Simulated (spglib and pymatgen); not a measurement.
```yaml
crystal:
  lattice:
    - [9.55185, 0.00000, 0.00000]
    - [-4.77593, 8.27214, 0.00000]
    - [0.00000, 0.00000, 5.95043]
  atoms:
    - { symbol: Er, position: [0.85903, 0.25041, 0.75594] }
    - { symbol: Er, position: [0.60862, 0.85903, 0.25594] }
    - { symbol: Er, position: [0.74959, 0.60862, 0.75594] }
    - { symbol: Er, position: [0.14097, 0.74959, 0.25594] }
    - { symbol: Er, position: [0.39138, 0.14097, 0.75594] }
    - { symbol: Er, position: [0.25041, 0.39138, 0.25594] }
    - { symbol: Be, position: [0.66667, 0.33333, 0.33747] }
    - { symbol: Be, position: [0.33333, 0.66667, 0.83747] }
    - { symbol: Cr, position: [0.00000, 0.00000, 0.97743] }
    - { symbol: Cr, position: [0.00000, 0.00000, 0.47743] }
    - { symbol: S, position: [0.91697, 0.14560, 0.22046] }
    - { symbol: S, position: [0.77137, 0.91697, 0.72046] }
    - { symbol: S, position: [0.85440, 0.77137, 0.22046] }
    - { symbol: S, position: [0.08303, 0.85440, 0.72046] }
    - { symbol: S, position: [0.22863, 0.08303, 0.22046] }
    - { symbol: S, position: [0.14560, 0.22863, 0.72046] }
    - { symbol: S, position: [0.58601, 0.10324, 0.47946] }
    - { symbol: S, position: [0.48277, 0.58601, 0.97946] }
    - { symbol: S, position: [0.89676, 0.48277, 0.47946] }
    - { symbol: S, position: [0.41399, 0.89676, 0.97946] }
    - { symbol: S, position: [0.51723, 0.41399, 0.47946] }
    - { symbol: S, position: [0.10324, 0.51723, 0.97946] }
    - { symbol: S, position: [0.66667, 0.33333, 0.98552] }
    - { symbol: S, position: [0.33333, 0.66667, 0.48552] }
```

### Question
Compute the reciprocal basis b1, b2, b3 (a_i·b_j = 2π δ_ij).

### Answer
rows in 1/Å:
```
0.6578  0.3798  0.0000
0.0000  0.7596  0.0000
0.0000  0.0000  1.0559
```

Zone volume 0.5276 Å⁻³.

### Question
Reduce the Γ-centred 4×4×6 Monkhorst–Pack mesh by symmetry and time reversal: how many points are left?

### Answer
16 of 96.

Structure: Materials Project mp-1192242, relaxed with DFT. (spglib and pymatgen; tolerance 0.01 Å.)
